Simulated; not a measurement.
A run for the program: R-r2SCAN/def2-TZVPP on C2H6O2Si (SMILES COC(=O)[SiH3]).

Input for the program:
```yaml
crystal:
  periodic: [false, false, false]
  atoms:
    - {symbol: C, position_ang: [-2.02728640, 0.01085698, -0.42193154]}
    - {symbol: O, position_ang: [-0.64003718, 0.37059643, -0.57983348]}
    - {symbol: C, position_ang: [0.23585771, -0.29512850, 0.20070072]}
    - {symbol: O, position_ang: [-0.09075359, -1.14480766, 0.99245066]}
    - {symbol: Si, position_ang: [2.06529281, 0.23414779, -0.06287963]}
    - {symbol: H, position_ang: [-2.57226448, 0.63887997, -1.12036735]}
    - {symbol: H, position_ang: [-2.17310770, -1.04310897, -0.65456797]}
    - {symbol: H, position_ang: [-2.35203655, 0.19782769, 0.60072685]}
    - {symbol: H, position_ang: [2.80556559, -0.97494309, -0.47937747]}
    - {symbol: H, position_ang: [2.56603578, 0.71113655, 1.24288367]}
    - {symbol: H, position_ang: [2.18273406, 1.29454282, -1.08484994]}
basis:
  gaussian:
    orbitals: def2-TZVPP
hamiltonian:
  xc: {name: r2SCAN}
scf: {lower_state_search: off}
```

Program output:

```
WARN dft: RAYON_NUM_THREADS=4 ignored (pool sized by the plan → 4); use --threads N
Functional definition: r2SCAN
these checks for a lower state are left out or cut short: stability, starts, cluster_reference, orbital_swaps, neighbouring_geometries, increment
integrals: 0.18 GiB planned
1304 factors; their error is unknown
mean field: 1.25 GiB planned
mean field evaluation 1: about -14135.3653 eV, gradient 6.0e1 eV
mean field evaluation 2: about -14120.0121 eV, gradient 1.1e2 eV
mean field evaluation 4: about -14141.8548 eV, gradient 1.1e1 eV
mean field evaluation 8: about -14142.0747 eV, gradient 3.1e-1 eV
mean field evaluation 16: about -14142.0415 eV, gradient 1.6e-4 eV
mean field -14142.04147974 eV, -519.7104385603 hartree, gradient 3.1e-6 eV, S^2 0.000000; 0 other end points of the search recorded, 0 dependent functions left out
reference -14142.04149333 eV, -519.7104390600 hartree; 24, 24 occupied and 226, 226 virtual orbitals, 1304 factors
Total energy: -14142.04149333 eV, -519.7104390600 hartree
Checks for a lower state left out: stability, starts, cluster_reference, orbital_swaps, neighbouring_geometries, increment
```

The run converged.

Cost: around 5 core-seconds (rough).
